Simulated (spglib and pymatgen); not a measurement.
Li2MnO3 structure problem

Space group C2/m (No. 12); a = 4.9040 Å, b = 8.4805 Å, c = 4.9842 Å, α = γ = 90.00°, β = 109.44°

```tsv
atom	site	symmetry	x	y	z
Li	2b	2/m	0.0000	0.5000	0.0000
Li	2c	2/m	0.5000	0.5000	0.5000
Li	4h	2	0.5000	0.1612	0.5000
Mn	4g	2	0.0000	0.1671	0.0000
O	4i	m	0.2203	0.0000	0.2277
O	8j	1	0.2538	0.3219	0.2246
```

Treat the ions as point charges Li +1, Mn +4, O -2: what are the Madelung potentials and the lattice sum per formula unit?

Ewald energy -181.09 eV per Li2MnO3 (-17473 kJ/mol). Potentials: Li (2b) -14.92 V, Li (2c) -16.85 V, Li (4h) -16.82 V, Mn (4g) -42.62 V, O (4i) 26.45 V, O (8j) 26.52 V (zero of potential: the cell average). This is the point-charge term alone, without repulsion, polarisation or covalency.

Coordinates from mp-18988 of the Materials Project (computed, not measured). By spglib and pymatgen, symprec 0.01 Å.
